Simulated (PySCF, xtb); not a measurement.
C2H11FSi3, SMILES F[C@@H]([SiH3])[SiH2]C[SiH3].

GFN2-xTB in xtb at its own geometry gives an orbital gap of 5.04 eV and a dipole moment of 2.34 D.

Geometry: B3LYP-D3(BJ)/def2-SVP. The structure was generated by enumeration; whether it is a known compound was not checked. The values are those of a single conformer.

Task: What does CAM-B3LYP/def2-TZVP (PySCF) give? (The exact figures need the calculation; the answer reports its results.)

Result: gap 10.39 eV (levels -9.51 and 0.88 eV), dipole 2.08 D.
